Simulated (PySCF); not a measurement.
Si(AsH2)(F)2(Me) (CH₅AsF₂Si), SMILES C[Si](F)(F)[AsH2].

Geometry optimised at B3LYP-D3(BJ)/def2-SVP. The structure was generated by enumeration, and PubChem lists no compound with its InChIKey, so it may never have been made.

Two levels are set side by side: PBE/def2-TZVP (PySCF) and ωB97X/def2-TZVP (PySCF). Same geometry, gas phase. Differences are taken from unrounded values.

```
quantity                       PBE
---------------------------  -----
orbital gap (eV)              5.84
highest occupied level (eV)  -6.64
lowest empty level (eV)      -0.81
dipole moment (D)             2.36
mean polarisability (bohr³)   69.3
```

Q: These are the PBE values. What does ωB97X give? (An estimate is asked for; the answer gives what the named calculation found.)

A: 
```csv
quantity,ωB97X,PBE minus ωB97X
orbital gap (eV),12.13,-6.29
highest occupied level (eV),-9.98,3.33
lowest empty level (eV),2.15,-2.96
dipole moment (D),2.51,-0.16
mean polarisability (bohr³),66.3,3.0
```

Without exact exchange PBE keeps part of each electron's self-repulsion, which lifts occupied levels and narrows the gap. Loosely held outer electrons make PBE densities more polarisable. Differences between two approximate levels are no errors against the true value.

Rough cost on one machine, each run with all the roots and properties that it gave: ωB97X against PBE within a factor of 2.
